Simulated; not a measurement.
Caution, from a PySCF single point (PBE0-D3(BJ)/def2-TZVPD) at this geometry: the highest occupied level lies above zero, so the state may not be bound. This singlet lies 1.08 eV below the relaxed triplet at the level composite: frozen-core CCSD(T) with HF/aug-cc-pVQZ and the correlation energy extrapolated as X^-3 from aug-cc-pVTZ and aug-cc-pVQZ, plus CCSDT(Q) minus CCSD(T) in aug-cc-pVDZ // PBE0-D3(BJ)/def2-TZVPD (unnamed code).

Species: HAlF, SMILES `[F][AlH-]` (lower singlet) (charge -1, multiplicity 1).

Task: Give a relaxed geometry from PBE0-D3(BJ)/def2-TZVPD run with the unnamed code.

Result: the end point of this relaxation (outside a Z-matrix the atoms follow the SMILES, hydrogens last).
Z-matrix (Å, degrees):
```
Al
F 1 1.7328
H 1 1.7203 2 97.86
```
